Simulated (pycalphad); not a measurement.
# Freezing of Al-Sn alloys with rising Sn

All values are pycalphad results on the COST 507 light-alloy database (1999) (1 atm), not direct measurements. The database dates from 1999; later assessments differ in places, in temperatures and in the compounds included. Phase fractions are per mole of atoms.

Scheil-Gulliver runs (no diffusion in the solid, steps of 4 K) beside full equilibrium.

```csv
alloy,liquidus (K),"Scheil, half solid (K)","Scheil, 80 % solid (K)","Scheil, invariant end (K)",liquid left at that end,equilibrium solidus (K)
Al-48.15Sn (at.%),847,559,at the invariant end,502,0.49,502
Al-64.2Sn (at.%),809,at the invariant end,at the invariant end,502,0.65,502
Al-96.3Sn (at.%),[?],at the invariant end,at the invariant end,502,[?],502
```

Task: What belongs in the gaps?

Result: 
- Al-96.3Sn (at.%), liquidus (K): 556
- Al-96.3Sn (at.%), liquid left at that end: 0.98
